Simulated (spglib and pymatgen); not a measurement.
# NiPW: a form to analyse

```cif
data_Ni3P3W3
_chemical_formula_sum 'Ni3 P3 W3'
_space_group_name_H-M_alt 'P-62m'
_space_group_IT_number 189
_space_group_name_Hall 'P -6 -2'
_cell_length_a 5.83521
_cell_length_b 5.83521
_cell_length_c 3.78623
_cell_angle_alpha 90.000
_cell_angle_beta 90.000
_cell_angle_gamma 120.000
loop_
_atom_site_label
_atom_site_type_symbol
_atom_site_symmetry_multiplicity
_atom_site_Wyckoff_symbol
_atom_site_fract_x
_atom_site_fract_y
_atom_site_fract_z
_atom_site_occupancy
Ni1 Ni 3 f 0.25345 0.25345 0.00000 1
P1 P 2 c 0.33333 0.66667 0.00000 1
P2 P 1 b 0.00000 0.00000 0.50000 1
W1 W 3 g 0.58530 0.58530 0.50000 1
```

Problem. List the strongest reflections for Cu Kα radiation (λ = 1.54184 Å).

Solution. Simulated powder pattern, Cu Kα, λ = 1.54184 Å (kinematic, ideal powder, no thermal factors, no anomalous dispersion; the 30 strongest lines at most, above 1 %, up to 2θ = 90°):

```tsv
2θ (°)	d (Å)	I/Imax (%)	hkl
17.55	5.053	5.9	(1 0 -1 0)
23.50	3.786	22	(0001)
29.48	3.030	13	(1 0 -1 1)
30.64	2.918	30	(1 1 -2 0)
35.53	2.527	21	(2 0 -2 0)
38.97	2.311	100	(1 1 -2 1)
43.04	2.102	66	(2 0 -2 1)
47.61	1.910	33	(2 1 -3 0)
48.06	1.893	24	(0002)
53.75	1.705	5.9	(2 1 -3 1)
54.47	1.684	9.0	(3 0 -3 0)
58.08	1.588	11	(1 1 -2 2)
60.12	1.539	1.1	(3 0 -3 1)
61.17	1.515	9.2	(2 0 -2 2)
63.80	1.459	1.6	(2 2 -4 0)
66.74	1.402	18	(3 1 -4 0)
68.99	1.361	3.2	(2 2 -4 1)
69.97	1.345	21	(2 1 -3 2)
71.82	1.314	32	(3 1 -4 1)
75.30	1.262	1.2	(0003)
75.56	1.258	6.9	(3 0 -3 2)
83.36	1.159	1.9	(3 2 -5 0)
83.45	1.158	11	(1 1 -2 3)
83.70	1.156	1.6	(2 2 -4 2)
86.12	1.129	9.3	(2 0 -2 3)
86.37	1.126	19	(3 1 -4 2)
88.12	1.109	14	(3 2 -5 1)
```

Structure: Materials Project mp-1079407, relaxed with DFT. (spglib and pymatgen; tolerance 0.01 Å.)
